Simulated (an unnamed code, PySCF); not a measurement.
This unnamed-code input computes a B3LYP/def2-TZVPD energy:

Input for the unnamed code:
```yaml
crystal:
  periodic: [false, false, false]
  atoms:
    - {symbol: Pb, position_ang: [0.01867915, -0.00786748, 0.25330356]}
    - {symbol: F, position_ang: [0.74587560, 1.44027966, -1.17159474]}
    - {symbol: F, position_ang: [-0.91606341, -1.36859816, -1.13628212]}
basis:
  gaussian:
    orbitals: def2-TZVPD
hamiltonian:
  xc: {name: B3LYP}
total_charge: -1
magnetization: {spin_polarized: true, initial_magnetization: 1}
output: {forces: true}
```

Task: Write an input for the same energy in PySCF and say what it gives.

Result: 
```python
from pyscf import gto, scf, dft

mol = gto.M(
    atom='''
    Pb    0.01867915   -0.00786748    0.25330356
    F     0.74587560    1.44027966   -1.17159474
    F    -0.91606341   -1.36859816   -1.13628212
    ''',
    basis='def2-tzvpd',
    ecp='def2-tzvp',
    charge=-1,
    spin=1,
    verbose=4,
)

mf = dft.UKS(mol, xc='b3lyp').density_fit(auxbasis='def2-universal-jkfit')
mf.grids.level = 3
mf.conv_tol = 1e-9
mf.max_cycle = 100
mf.max_memory = 1500
mf.kernel()
if not mf.converged:
    mf = mf.newton()
    mf.kernel(mf.make_rdm1())
for _ in range(2):
    mo, _, stable, _ = mf.stability(return_status=True)
    if stable:
        break
    mf.kernel(mf.make_rdm1(mo, mf.mo_occ))
mf.analyze()
```
It gives -392.84960 Eh, and the unnamed code -392.84956 Eh, a difference of 0.04 mEh, from the treatment of integrals and grids.
